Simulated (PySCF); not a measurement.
Gas-phase reaction: 4 InH3 + C3H4 (allene) + 3 CH2NH = 3 In(CH3)2NH2 + InH

Method: PySCF energies plus ideal-gas RRHO corrections (1 bar). † marks an energy on the PBE0/def2-TZVP geometry and frequencies. MP2 and CCSD(T) freeze the core. All species are closed-shell singlets. B3LYP is the form with VWN-RPA correlation. In: scalar-relativistic def2 core potential, no spin-orbit coupling. Methyl groups turn as free rotors in In(CH3)2NH2. InH3, CH2NH, In(CH3)2NH2, InH: computed as isolated molecules; such fragments, hydroxides, amides, oligomers or adducts are transient or little studied in the gas. MP2 isn't extrapolated to the basis-set limit; its ΔH°(298 K) is -829.8 kJ in def2-SVP and -976.4 kJ in def2-TZVPP. CCSD(T) isn't extrapolated to the basis-set limit. The harmonic model lacks anharmonicity and excited electronic states, which grow with temperature; levels with a mode under 35 cm⁻¹ are left out. Soft modes under 120 cm⁻¹ make the harmonic entropy rough for In(CH3)2NH2.

ΔH° and ΔS° at 298 K: B3LYP/def2-TZVP† -773 kJ, -498 J/K; CCSD(T)/def2-SVP† -747 kJ, -498 J/K; MP2/def2-SVP† -830 kJ, -498 J/K; MP2/def2-TZVPP† -976 kJ, -498 J/K; PBE/def2-TZVP† -830 kJ, -498 J/K; PBE0/def2-SVP† -826 kJ, -498 J/K.

Question: With the heat capacities included, give log10 K (1 bar) at 500, 600, 1400, 1800, 2000 K from B3LYP/def2-TZVP†, CCSD(T)/def2-SVP†, MP2/def2-SVP†, MP2/def2-TZVPP†, PBE/def2-TZVP†, PBE0/def2-SVP†.

Answer: 
```
T (K)  B3LYP/def2-TZVP†  CCSD(T)/def2-SVP†  MP2/def2-SVP†  MP2/def2-TZVPP†  PBE/def2-TZVP†  PBE0/def2-SVP†
-----  ----------------  -----------------  -------------  ---------------  --------------  --------------
500                54.9               52.1           60.8             76.1            60.9            60.4
600                41.5               39.2           46.5             59.2            46.5            46.1
1400                3.7                2.7            5.8             11.2             5.8             5.6
1800               -2.6               -3.3           -0.9              3.3            -0.9            -1.1
2000               -4.7               -5.4           -3.3              0.6            -3.3            -3.4
```
